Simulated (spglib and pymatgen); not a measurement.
Space group Pmma (No. 51); a = 8.7088 Å, b = 4.3518 Å, c = 7.6917 Å, α = β = γ = 90.00°

```json
[
 {"atom": "Sr", "site": "2e", "symmetry": "mm2", "x": "0.2500", "y": "0.0000", "z": "0.3945"},
 {"atom": "In", "site": "4j", "symmetry": ".m.", "x": "0.0669", "y": "0.5000", "z": "0.6921"},
 {"atom": "In", "site": "2f", "symmetry": "mm2", "x": "0.2500", "y": "0.5000", "z": "0.0589"},
 {"atom": "In", "site": "2a", "symmetry": ".2/m.", "x": "0.0000", "y": "0.0000", "z": "0.0000"},
 {"atom": "Ir", "site": "2e", "symmetry": "mm2", "x": "0.7500", "y": "0.0000", "z": "0.1896"}
]
```

### Question
List the strongest reflections for Co Kα radiation (λ = 1.79026 Å).

### Answer
Simulated powder pattern, Co Kα, λ = 1.79026 Å (kinematic, ideal powder, no thermal factors, no anomalous dispersion; the 30 strongest lines at most, above 1 %, up to 2θ = 90°):

```
2θ (°)  d (Å)  I/Imax (%)          hkl
------  -----  ----------  -----------
13.37   7.692          46        (001)
17.86   5.765          67        (101)
23.73   4.354         9.2        (200)
33.81   3.078          21        (210)
36.51   2.858          67        (211)
38.20   2.736          98        (112)
40.87   2.564         8.9        (003)
42.69   2.460          27        (103)
43.74   2.403         100        (212)
45.45   2.317          19        (302)
45.72   2.304          65        (311)
47.80   2.209          24        (203)
47.81   2.209          16        (013)
48.55   2.177          23        (400)
48.58   2.176          54        (020)
50.59   2.095         9.6        (401)
52.17   2.036         9.4        (121)
54.05   1.970         8.3        (213)
54.74   1.947          13        (410)
66.63   1.630          15        (123)
67.89   1.603          17        (304)
68.71   1.586          12        (322)
70.54   1.550          15        (223)
71.13   1.539          15        (420)
73.81   1.491          21        (512)
76.22   1.450          26  (015)+(205)
83.75   1.341          11        (132)
87.39   1.296          15        (232)
87.82   1.291          18        (324)
88.79   1.280          11        (331)
```

Structure: Materials Project mp-21901, relaxed with DFT. (spglib and pymatgen; tolerance 0.01 Å.)
